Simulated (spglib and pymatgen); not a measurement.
Space group P2₁/m (No. 11); a = 5.2369 Å, b = 7.4382 Å, c = 8.2246 Å, α = γ = 90.00°, β = 92.47°

```tsv
atom	site	symmetry	x	y	z
Ho	2e	m	0.0330	0.2500	0.4350
Ta	2a	-1	0.0000	0.0000	0.0000
Ta	4f	1	0.4720	0.0077	0.6974
O	2e	m	0.1023	0.2500	0.9781
O	4f	1	0.8543	0.0656	0.2166
O	4f	1	0.2574	0.5441	0.4667
O	2e	m	0.3316	0.2500	0.6528
O	4f	1	0.3273	0.5575	0.1186
O	2e	m	0.4203	0.2500	0.3130
```

Question: List all atoms of the conventional cell.

Answer: 26 atoms, in fractional coordinates:

```
atom       x       y       z
----  ------  ------  ------
Ho    0.0330  0.2500  0.4350
Ho    0.9670  0.7500  0.5650
Ta    0.0000  0.0000  0.0000
Ta    0.0000  0.5000  0.0000
Ta    0.4720  0.0077  0.6974
Ta    0.4720  0.4923  0.6974
Ta    0.5280  0.5077  0.3026
Ta    0.5280  0.9923  0.3026
O     0.1023  0.2500  0.9781
O     0.8977  0.7500  0.0219
O     0.1457  0.5656  0.7834
O     0.1457  0.9344  0.7834
O     0.8543  0.0656  0.2166
O     0.8543  0.4344  0.2166
O     0.2574  0.5441  0.4667
O     0.2574  0.9559  0.4667
O     0.7426  0.0441  0.5333
O     0.7426  0.4559  0.5333
O     0.3316  0.2500  0.6528
O     0.6684  0.7500  0.3472
O     0.3273  0.5575  0.1186
O     0.3273  0.9425  0.1186
O     0.6727  0.0575  0.8814
O     0.6727  0.4425  0.8814
O     0.4203  0.2500  0.3130
O     0.5797  0.7500  0.6870
```

Coordinates from mp-768585 of the Materials Project (computed, not measured). By spglib and pymatgen, symprec 0.01 Å.
